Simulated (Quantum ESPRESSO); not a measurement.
# LiMgBr3 (cubic perovskite type): gap and tunnelling decay against the lattice constant, part 3 of 4

Wanted: energy, gap and decay constants of LiMgBr3 (cubic perovskite type) over a range of lattice constants.

Quantum ESPRESSO 7.5; plane-wave DFT, PBE, GBRV ultrasoft pseudopotentials.

So far: The structure; SCF with pw.x, a = 4.821 Å; Complex band structure, a = 4.821 Å; Self-consistent run, a = 4.975 Å.

The structure was built from a prototype and need not be the compound's stable phase.

## (5) Complex bands with pwcond.x, a = 4.975 Å

Level of this step: complex band structure by pwcond; plane-wave DFT, PBE, GBRV ultrasoft pseudopotentials (Quantum ESPRESSO).

File a1.cbs.in:

```
&inputcond
  outdir = './out'
  prefixl = 'a1.scf'
  band_file = 'a1.cbs'
  ikind = 0
  ewind = 4.0
  epsproj = 1e-05
  nz1 = 7
  energy0 = 5.98
  denergy = -0.23
/
3
  0.00000000 0.00000000 1.00000000
  0.50000000 0.00000000 1.00000000
  0.50000000 0.50000000 1.00000000
31
```

The run is started by

```
OMP_NUM_THREADS=1 mpirun -n 4 pwcond.x -in a1.cbs.in > a1.cbs.out
```

The log of the run:

```text
[banner, memory and clock lines left out]
Program PWCOND v.7.5 starts
[citation notice left out]

[...]
./out/a1.scf.save/

     IMPORTANT: XC functional enforced from input :
     Exchange-correlation= PBE
                           (   1   4   3   4   0   0   0)
     Any further DFT definition will be discarded
     Please, verify this is what you really want

     Reading collected, re-writing distributed wavefunctions

===== INPUT FILE containing the left lead =====

     GEOMETRY:

     lattice parameter (alat)  =       9.4014  a.u.
[...]
Right moving states:
   k1(2pi/a)   k2(2pi/a)   E-Ef (eV)
   0.2295514  -0.0000000  -0.6900000
   0.2295514  -0.0000000  -0.6900000
 Left moving states:
   k1(2pi/a)   k2(2pi/a)   E-Ef (eV)
  -0.2295514  -0.0000000  -0.6900000
  -0.2295514  -0.0000000  -0.6900000

---  E-Ef =   -0.9200000  k =    0.5000000   0.5000000
---  ie =         31  ik =          3
 Nchannels of the left tip =            2
 Right moving states:
   k1(2pi/a)   k2(2pi/a)   E-Ef (eV)
   0.1805180  -0.0000000  -0.9200000
   0.1805180  -0.0000000  -0.9200000
 Left moving states:
   k1(2pi/a)   k2(2pi/a)   E-Ef (eV)
  -0.1805180  -0.0000000  -0.9200000
  -0.1805180  -0.0000000  -0.9200000

[...]
```

It took 1.9 min on 4 MPI ranks of AMD EPYC 9R45, shared host; peak memory 0.43 GiB.

This step gave:

```
peak of the smallest κ at the zone centre : 0.28 Å⁻¹
peak of the smallest κ at (1/2, 0)        : 0.424 Å⁻¹
peak of the smallest κ at (1/2, 1/2)      : 0.415 Å⁻¹
```

K across = (0, 0) in the cell's reciprocal vectors; values within 0.0025 1/Å of each other count once, columns are sorted by size at each energy, a dash where no further value was kept. Im kz of the slowest decaying states against energy, zero at the highest filled level of the SCF mesh:

| energy (eV) | decay 1 (Å⁻¹) | decay 2 (Å⁻¹) | decay 3 (Å⁻¹) |
| --- | --- | --- | --- |
| -0.92 | 0.267 | 0.3 | 0.625 |
| -0.69 | 0.027 | 0.051 | 0.359 |
| -0.46 | 0.138 | 0.236 | 0.414 |
| -0.23 | 0.186 | 0.3 | 0.451 |
| 0.00 | 0.217 | 0.342 | 0.478 |
| 0.23 | 0.24 | 0.373 | 0.498 |
| 0.46 | 0.256 | 0.397 | 0.513 |
| 0.69 | 0.268 | 0.416 | 0.504 |
| 0.92 | 0.275 | 0.431 | 0.481 |
| 1.15 | 0.279 | 0.443 | 0.455 |
| 1.38 | 0.28 | 0.427 | 0.452 |
| 1.61 | 0.278 | 0.395 | 0.459 |
| 1.84 | 0.273 | 0.359 | 0.463 |
| 2.07 | 0.263 | 0.319 | 0.466 |
| 2.30 | 0.247 | 0.273 | 0.468 |
| 2.53 | 0.195 | 0.244 | 0.467 |
| 2.76 | 0.083 | 0.222 | 0.466 |
| 2.99 | 0.196 | 0.462 | 0.516 |
| 3.22 | 0.162 | 0.458 | 0.508 |
| 3.45 | 0.112 | 0.452 | 0.498 |
| 3.68 | 0.445 | 0.487 | 0.731 |
| 3.91 | 0.436 | 0.475 | 0.712 |
| 4.14 | 0.426 | 0.462 | 0.692 |
| 4.37 | 0.415 | 0.447 | 0.669 |
| 4.60 | 0.401 | 0.431 | 0.645 |
| 4.83 | 0.051 | 0.386 | 0.413 |
| 5.06 | 0.039 | 0.369 | 0.394 |
| 5.29 | 0.35 | 0.372 | 0.557 |
| 5.52 | 0.328 | 0.348 | 0.521 |
| 5.75 | 0.303 | 0.322 | 0.479 |
| 5.98 | 0.272 | 0.291 | 0.43 |

## (6) Self-consistent run, a = 5.128 Å

File a2.scf.in:

```
&control
  prefix = 'a2.scf'
  outdir = './out'
  pseudo_dir = './pseudo'
  calculation = 'scf'
  tprnfor = .true.
/
&system
  ibrav = 0
  nat = 5
  ntyp = 3
  ecutwfc = 40
  ecutrho = 200
  occupations = 'fixed'
  nbnd = 21
/
&electrons
  conv_thr = 1e-09
  mixing_beta = 0.6
  electron_maxstep = 120
/
ATOMIC_SPECIES
  Li  6.9400  li_pbe_v1.4.uspp.F.UPF
  Br  79.9040  br_pbe_v1.4.uspp.F.UPF
  Mg  24.3050  mg_pbe_v1.4.uspp.F.UPF
CELL_PARAMETERS angstrom
  5.12800000000000 0.00000000000000 0.00000000000000
  0.00000000000000 5.12800000000000 0.00000000000000
  0.00000000000000 0.00000000000000 5.12800000000000
ATOMIC_POSITIONS crystal
  Li  0.000000000000 0.000000000000 0.000000000000
  Br  0.500000000000 0.500000000000 0.000000000000
  Mg  0.500000000000 0.500000000000 0.500000000000
  Br  0.500000000000 0.000000000000 0.500000000000
  Br  0.000000000000 0.500000000000 0.500000000000
K_POINTS automatic
  6 6 6 0 0 0
```

The run is started by

```
OMP_NUM_THREADS=1 mpirun -n 4 pw.x -nk 4 -in a2.scf.in > a2.scf.out
```

The log of the run:

```text
[banner, memory and clock lines left out]
Program PWSCF v.7.5 starts
[...]
Message from routine setup:
[...]
number of electrons       =        34.00
     number of Kohn-Sham states=           21
     kinetic-energy cutoff     =      40.0000  Ry
     charge density cutoff     =     200.0000  Ry
[...]
number of k points=    20
[...]
Dense  grid:    43507 G-vectors     FFT dimensions: (  45,  45,  45)
[...]
Starting wfcs are   22 randomized atomic wfcs
[...]
estimated scf accuracy    <       0.18056316 Ry
[...]
estimated scf accuracy    <       0.00790719 Ry
[...]
estimated scf accuracy    <       0.00083016 Ry
[...]
estimated scf accuracy    <       0.00002112 Ry
[...]
estimated scf accuracy    <       0.00000084 Ry
[...]
estimated scf accuracy    <       0.00000002 Ry
[...]
estimated scf accuracy    <          1.0E-09 Ry
[...]
highest occupied, lowest unoccupied level (ev):     2.4218    5.3759
!    total energy              =    -280.78285414 Ry
     estimated scf accuracy    <          1.2E-10 Ry
[...]
one-electron contribution =    -156.23612823 Ry
     hartree contribution      =      83.72567669 Ry
     xc contribution           =     -98.94747380 Ry
     ewald contribution        =    -109.32492880 Ry
     convergence has been achieved in   8 iterations
[...]
Total force =     0.000000     Total SCF correction =     0.000000
[...]
```

Run time: 4.3 s. Hardware: 4 MPI ranks; peak memory 0.47 GiB.

Read from the output:

| Quantity | Value |
| --- | --- |
| free energy | -3820.2453 eV |
| valence top, on the run's zero | 2.422 eV |
| conduction bottom, on the run's zero | 5.376 eV |
| gap by band count | 2.954 eV |

The run needed 8 iterations to bring the estimated error under 1e-09 Ry.

## (7) Complex band structure, a = 5.128 Å

a2.cbs.in, as its differences from the input of step 5:

```diff
@@ -2,4 +2,4 @@
   outdir = './out'
-  prefixl = 'a1.scf'
-  band_file = 'a1.cbs'
+  prefixl = 'a2.scf'
+  band_file = 'a2.cbs'
   ikind = 0
```

The run is started by

```
OMP_NUM_THREADS=1 mpirun -n 4 pwcond.x -in a2.cbs.in > a2.cbs.out
```

The log of the run:

```text
[banner, memory and clock lines left out]
Program PWCOND v.7.5 starts
[citation notice left out]

[...]
./out/a2.scf.save/

     IMPORTANT: XC functional enforced from input :
     Exchange-correlation= PBE
                           (   1   4   3   4   0   0   0)
     Any further DFT definition will be discarded
     Please, verify this is what you really want

     Reading collected, re-writing distributed wavefunctions

===== INPUT FILE containing the left lead =====

     GEOMETRY:

     lattice parameter (alat)  =       9.6905  a.u.
[...]
Right moving states:
   k1(2pi/a)   k2(2pi/a)   E-Ef (eV)
   0.2027295  -0.0000000  -0.6900000
   0.2027295  -0.0000000  -0.6900000
 Left moving states:
   k1(2pi/a)   k2(2pi/a)   E-Ef (eV)
  -0.2027293  -0.0000000  -0.6900000
  -0.2027293  -0.0000000  -0.6900000

---  E-Ef =   -0.9200000  k =    0.5000000   0.5000000
---  ie =         31  ik =          3
 Nchannels of the left tip =            2
 Right moving states:
   k1(2pi/a)   k2(2pi/a)   E-Ef (eV)
   0.1475469  -0.0000000  -0.9200000
   0.1475469  -0.0000000  -0.9200000
 Left moving states:
   k1(2pi/a)   k2(2pi/a)   E-Ef (eV)
  -0.1475469  -0.0000000  -0.9200000
  -0.1475469  -0.0000000  -0.9200000

[...]
```

Wall time 2.1 min (4 MPI ranks); peak memory 0.44 GiB.

Read from the output:

| Item | Value |
| --- | --- |
| peak of the smallest κ at the zone centre | 0.266 Å⁻¹ |
| energy of the peak at the zone centre | 1.15 eV |
| peak of the smallest κ at (1/2, 0) | 0.438 Å⁻¹ |
| peak of the smallest κ at (1/2, 1/2) | 0.421 Å⁻¹ |

K across = (0, 0) in the cell's reciprocal vectors; values within 0.0025 1/Å of each other count once, columns are sorted by size at each energy, a dash where no further value was kept. Table of Im kz of the slowest decaying states by energy, zero at the highest filled level of the SCF mesh:

```csv
energy (eV),decay 1 (Å⁻¹),decay 2 (Å⁻¹),decay 3 (Å⁻¹)
-0.92,0.134,0.143,0.484
-0.69,0.322,0.347,0.613
-0.23,0.174,0.297,0.449
0.00,0.208,0.346,0.482
0.46,0.248,0.409,0.523
0.69,0.258,0.431,0.515
1.15,0.266,0.462,0.469
1.38,0.265,0.443,0.472
1.61,0.26,0.414,0.481
2.07,0.238,0.343,0.49
2.30,0.22,0.299,0.493
2.76,0.16,0.172,0.492
2.99,0.12,0.49,0.535
3.45,0.481,0.517,0.759
3.68,0.475,0.507,0.741
3.91,0.467,0.495,0.722
4.37,0.447,0.467,0.679
4.60,0.435,0.451,0.654
5.06,0.406,0.415,0.596
5.29,0.389,0.394,0.563
5.75,0.082,0.345,0.482
5.98,0.119,0.316,0.322
```

K across = (1/2, 0) in the cell's reciprocal vectors; values within 0.0025 1/Å of each other count once, columns are sorted by size at each energy, a dash where no further value was kept. Im kz of the slowest decaying states against energy, zero at the highest filled level of the SCF mesh:

```csv
energy (eV),decay 1 (Å⁻¹),decay 2 (Å⁻¹),decay 3 (Å⁻¹)
-0.92,0.394,0.643,0.785
-0.69,0.08,0.091,0.432
-0.46,0.226,0.243,0.466
-0.23,0.298,0.311,0.496
0.00,0.056,0.347,0.353
0.23,0.211,0.382,0.548
0.46,0.287,0.403,0.414
0.69,0.342,0.418,0.437
0.92,0.386,0.428,0.455
1.15,0.423,0.434,0.47
1.38,0.437,0.454,0.482
1.61,0.438,0.481,0.491
1.84,0.436,0.498,0.503
2.07,0.431,0.503,0.523
2.30,0.424,0.506,0.539
2.76,0.404,0.508,0.564
2.99,0.39,0.506,0.573
3.22,0.373,0.503,0.581
3.45,0.353,0.499,0.587
3.68,0.328,0.493,0.551
3.91,0.299,0.486,0.514
4.14,0.262,0.475,0.478
4.37,0.214,0.434,0.468
4.60,0.144,0.39,0.411
4.83,0.3,0.341,0.403
5.06,0.285,0.353,0.405
5.29,0.215,0.292,0.297
5.52,0.101,0.206,0.345
5.75,0.352,0.376,0.413
5.98,0.336,0.354,0.383
```

K across = (1/2, 1/2) in the cell's reciprocal vectors; values within 0.0025 1/Å of each other count once, columns are sorted by size at each energy, a dash where no further value was kept. The Im kz of the slowest decaying states by energy, zero at the highest filled level of the SCF mesh:

| energy (eV) | decay 1 (Å⁻¹) | decay 2 (Å⁻¹) | decay 3 (Å⁻¹) |
| --- | --- | --- | --- |
| -0.92 | 0.183 | 0.716 | 0.803 |
| -0.69 | 0.235 | 0.712 | 0.893 |
| -0.46 | 0.274 | 0.705 | 0.946 |
| -0.23 | 0.305 | 0.696 | 0.807 |
| 0.00 | 0.015 | 0.081 | 0.329 |
| 0.23 | 0.192 | 0.35 | 0.672 |
| 0.46 | 0.265 | 0.367 | 0.657 |
| 0.69 | 0.317 | 0.381 | 0.64 |
| 0.92 | 0.358 | 0.393 | 0.621 |
| 1.15 | 0.39 | 0.402 | 0.599 |
| 1.38 | 0.409 | 0.417 | 0.576 |
| 1.61 | 0.415 | 0.44 | 0.55 |
| 1.84 | 0.418 | 0.458 | 0.522 |
| 2.07 | 0.42 | 0.472 | 0.491 |
| 2.30 | 0.421 | 0.456 | 0.483 |
| 2.76 | 0.371 | 0.417 | 0.496 |
| 2.99 | 0.318 | 0.412 | 0.498 |
| 3.22 | 0.25 | 0.406 | 0.497 |
| 3.45 | 0.153 | 0.399 | 0.494 |
| 3.68 | 0.389 | 0.487 | 0.698 |
| 3.91 | 0.378 | 0.477 | 0.667 |
| 4.14 | 0.365 | 0.464 | 0.636 |
| 4.37 | 0.349 | 0.448 | 0.603 |
| 4.60 | 0.331 | 0.428 | 0.569 |
| 4.83 | 0.31 | 0.404 | 0.533 |
| 5.06 | 0.285 | 0.374 | 0.495 |
| 5.29 | 0.045 | 0.254 | 0.338 |
| 5.52 | 0.053 | 0.217 | 0.291 |
| 5.75 | 0.167 | 0.227 | 0.352 |
| 5.98 | 0.083 | 0.116 | 0.285 |

## (8) Self-consistent run, a = 5.282 Å

a3.scf.in, as its differences from the input of step 6:

```diff
@@ -1,3 +1,3 @@
 &control
-  prefix = 'a2.scf'
+  prefix = 'a3.scf'
   outdir = './out'
@@ -26,5 +26,5 @@
 CELL_PARAMETERS angstrom
-  5.12800000000000 0.00000000000000 0.00000000000000
-  0.00000000000000 5.12800000000000 0.00000000000000
-  0.00000000000000 0.00000000000000 5.12800000000000
+  5.28200000000000 0.00000000000000 0.00000000000000
+  0.00000000000000 5.28200000000000 0.00000000000000
+  0.00000000000000 0.00000000000000 5.28200000000000
 ATOMIC_POSITIONS crystal
```

The run is started by

```
OMP_NUM_THREADS=1 mpirun -n 4 pw.x -nk 4 -in a3.scf.in > a3.scf.out
```

The log of the run:

```text
[banner, memory and clock lines left out]
Program PWSCF v.7.5 starts
[...]
Message from routine setup:
[...]
number of electrons       =        34.00
     number of Kohn-Sham states=           21
     kinetic-energy cutoff     =      40.0000  Ry
     charge density cutoff     =     200.0000  Ry
[...]
number of k points=    20
[...]
Dense  grid:    47401 G-vectors     FFT dimensions: (  45,  45,  45)
[...]
Starting wfcs are   22 randomized atomic wfcs
[...]
estimated scf accuracy    <       0.19731679 Ry
[...]
estimated scf accuracy    <       0.00956252 Ry
[...]
estimated scf accuracy    <       0.00093509 Ry
[...]
estimated scf accuracy    <       0.00003157 Ry
[...]
estimated scf accuracy    <       0.00000106 Ry
[...]
estimated scf accuracy    <       0.00000003 Ry
[...]
estimated scf accuracy    <          2.6E-09 Ry
[...]
estimated scf accuracy    <          1.2E-09 Ry
[...]
highest occupied, lowest unoccupied level (ev):     1.6556    4.4621
!    total energy              =    -280.79124477 Ry
     estimated scf accuracy    <          1.0E-11 Ry
[...]
one-electron contribution =    -161.07461034 Ry
     hartree contribution      =      85.24727489 Ry
     xc contribution           =     -98.82641691 Ry
     ewald contribution        =    -106.13749241 Ry
     convergence has been achieved in   9 iterations
[...]
Total force =     0.000000     Total SCF correction =     0.000000
[...]
```

Run time: 5.5 s. Hardware: 4 MPI ranks; peak memory 0.48 GiB.

Read from the output:

* free energy: -3820.3595 eV
* valence top, on the run's zero: 1.656 eV
* conduction bottom, on the run's zero: 4.462 eV
* gap by band count: 2.806 eV

## (9) Complex bands with pwcond.x, a = 5.282 Å

a3.cbs.in, as its differences from the input of step 7:

```diff
@@ -2,4 +2,4 @@
   outdir = './out'
-  prefixl = 'a2.scf'
-  band_file = 'a2.cbs'
+  prefixl = 'a3.scf'
+  band_file = 'a3.cbs'
   ikind = 0
```

The run is started by

```
OMP_NUM_THREADS=1 mpirun -n 4 pwcond.x -in a3.cbs.in > a3.cbs.out
```

The log of the run:

```text
[banner, memory and clock lines left out]
Program PWCOND v.7.5 starts
[citation notice left out]

[...]
./out/a3.scf.save/

     IMPORTANT: XC functional enforced from input :
     Exchange-correlation= PBE
                           (   1   4   3   4   0   0   0)
     Any further DFT definition will be discarded
     Please, verify this is what you really want

     Reading collected, re-writing distributed wavefunctions

===== INPUT FILE containing the left lead =====

     GEOMETRY:

     lattice parameter (alat)  =       9.9815  a.u.
[...]
Right moving states:
   k1(2pi/a)   k2(2pi/a)   E-Ef (eV)
   0.1727990  -0.0000000  -0.6900000
   0.1727990  -0.0000000  -0.6900000
 Left moving states:
   k1(2pi/a)   k2(2pi/a)   E-Ef (eV)
  -0.1727990  -0.0000000  -0.6900000
  -0.1727990  -0.0000000  -0.6900000

---  E-Ef =   -0.9200000  k =    0.5000000   0.5000000
---  ie =         31  ik =          3
 Nchannels of the left tip =            2
 Right moving states:
   k1(2pi/a)   k2(2pi/a)   E-Ef (eV)
   0.1101765  -0.0000000  -0.9200000
   0.1101765  -0.0000000  -0.9200000
 Left moving states:
   k1(2pi/a)   k2(2pi/a)   E-Ef (eV)
  -0.1101765  -0.0000000  -0.9200000
  -0.1101765  -0.0000000  -0.9200000

[...]
```

It took 2.5 min on 4 MPI ranks; peak memory 0.46 GiB; 10 min of CPU time.

Read from the output:

| Property | Result |
| --- | --- |
| peak of the smallest κ at the zone centre | 0.252 Å⁻¹ |
| energy of the peak at the zone centre | 0.92 eV |
| peak of the smallest κ at (1/2, 0) | 0.45 Å⁻¹ |
| peak of the smallest κ at (1/2, 1/2) | 0.428 Å⁻¹ |

K across = (0, 0) in the cell's reciprocal vectors; values within 0.0025 1/Å of each other count once, columns are sorted by size at each energy, a dash where no further value was kept. Im kz of the slowest decaying states against energy, zero at the highest filled level of the SCF mesh:

```csv
energy (eV),decay 1 (Å⁻¹),decay 2 (Å⁻¹),decay 3 (Å⁻¹)
-0.92,0.619,0.64,1.51
-0.69,0.256,0.269,0.609
-0.23,0.162,0.292,0.443
0.00,0.199,0.35,0.485
0.46,0.239,0.422,0.534
0.69,0.248,0.446,0.522
1.15,0.252,0.48,0.566
1.38,0.246,0.455,0.492
1.61,0.237,0.428,0.502
2.07,0.202,0.364,0.513
2.30,0.174,0.324,0.517
2.76,0.057,0.214,0.518
2.99,0.118,0.516,0.552
3.45,0.508,0.534,0.767
3.68,0.502,0.524,0.749
3.91,0.495,0.512,0.73
4.37,0.477,0.484,0.685
4.60,0.466,0.659,0.874
5.06,0.432,0.44,0.6
5.29,0.089,0.411,0.424
5.75,0.143,0.363,0.387
5.98,0.156,0.335,0.365
```

[end of part 3 of 4]

[Logs are printed without paths, hosts, clocks, repeated set-up lines and the standing remarks that a program may print on its own settings, such as how far it seeks lower states.]

[Hosts, paths, dates, database ids (printed as entryN), source tags and the programs' standing remarks are cut or masked in the printed files.]

[Maps of the electrostatic potential energy from the unnamed code leave out the sawtooth potential of an applied field or a dipole correction, so their vacuum need not be flat; planar profiles and work functions include it.]
